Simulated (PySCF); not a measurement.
Gas-phase reaction: 3 C4H8 (isobutene) ⇌ 4 CH4 + 4 C2H2 (acetylene)

Computed with PySCF and rigid-rotor harmonic-oscillator thermochemistry at 1 bar. The comparison is the NASA 1993 polynomial table, which mixes measured and estimated data. † marks an energy on the PBE0/def2-TZVP geometry and frequencies. All species are closed-shell singlets.

PBE0/def2-SVP† gives ΔH°(298 K) = 852.2 kJ.

What does HF/def2-TZVP† give, and where does the table lie?

HF/def2-TZVP†: 595.8 kJ. Table: 665.7 kJ.
